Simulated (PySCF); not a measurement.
Gas-phase reaction: SiF2(OH)2 + 4 SiH2 ⇌ SiO2 + 2 SiHF + 2 SiH4

Energies from PySCF, thermal terms from the rigid-rotor harmonic-oscillator model, ideal gas at 1 bar. † marks an energy on the PBE0/def2-TZVP geometry and frequencies; other levels use their own. MP2 freezes the core. 6-31G* has spherical d functions here. All species are closed-shell singlets. B3LYP is the form with VWN-RPA correlation. No R ln 2 is added for the mirror-image form of SiF2(OH)2. SiF2(OH)2, SiHF: computed as isolated molecules; such fragments, hydroxides, amides, oligomers or adducts are transient or little studied in the gas. MP2 isn't extrapolated to the basis-set limit; its ΔH°(298 K) is -156.7 kJ in def2-SVP and -164.7 kJ in def2-TZVPP. The harmonic model lacks anharmonicity and excited electronic states, which grow with temperature; levels with a mode under 35 cm⁻¹ are left out. Internal rotation in SiF2(OH)2 is treated as a harmonic vibration of one conformer, which makes the entropy rough.

```json
[
 {"level": "B3LYP/6-31G*", "ΔE electronic, kJ": "-142", "ΔH°(298 K), kJ": "-135", "ΔS°(298 K), J/K": "-36", "ΔG°(1000 K), kJ": "-90"},
 {"level": "M06-2X/def2-TZVP†", "ΔE electronic, kJ": "-89", "ΔH°(298 K), kJ": "-84", "ΔS°(298 K), J/K": "-36", "ΔG°(1000 K), kJ": "-39"},
 {"level": "MP2/def2-SVP†", "ΔE electronic, kJ": "-162", "ΔH°(298 K), kJ": "-157", "ΔS°(298 K), J/K": "-36", "ΔG°(1000 K), kJ": "-112"},
 {"level": "PBE/def2-SVP", "ΔE electronic, kJ": "-174", "ΔH°(298 K), kJ": "-169", "ΔS°(298 K), J/K": "-39", "ΔG°(1000 K), kJ": "-122"},
 {"level": "ωB97M-V/def2-TZVP†", "ΔE electronic, kJ": "-121", "ΔH°(298 K), kJ": "-116", "ΔS°(298 K), J/K": "-36", "ΔG°(1000 K), kJ": "-71"}
]
```
ΔH° is lowest at PBE/def2-SVP and highest at M06-2X/def2-TZVP†. No reference value is set beside these.
